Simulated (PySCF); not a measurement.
Gas-phase reaction: 3 Si(CH₃)₄ = 3 ethylsilane + 2 C₃H₆ (cyclic)

Energies from PySCF, thermal terms from the rigid-rotor harmonic-oscillator model, ideal gas at 1 bar. † marks an energy on the PBE0/def2-TZVP geometry and frequencies; other levels use their own. CCSD(T) freezes the core. 6-31G* has spherical d functions here. All species are closed-shell singlets. B3LYP is the form with VWN-RPA correlation. CCSD(T) isn't extrapolated to the basis-set limit.

```
level               ΔH°(298 K), kJ
------------------  --------------
B3LYP/6-31G*                   547
CCSD(T)/def2-SVP†                ?
M06-2X/def2-TZVP†              619
PBE/def2-SVP                     ?
PBE/def2-TZVP†                   ?
LDA/def2-TZVP†                 644
ωB97M-V/def2-TZVP†             643
```

**Question.** Complete the blanks.

**Answer.** 
- CCSD(T)/def2-SVP†, ΔH°(298 K), kJ: 528
- PBE/def2-SVP, ΔH°(298 K), kJ: 548
- PBE/def2-TZVP†, ΔH°(298 K), kJ: 598
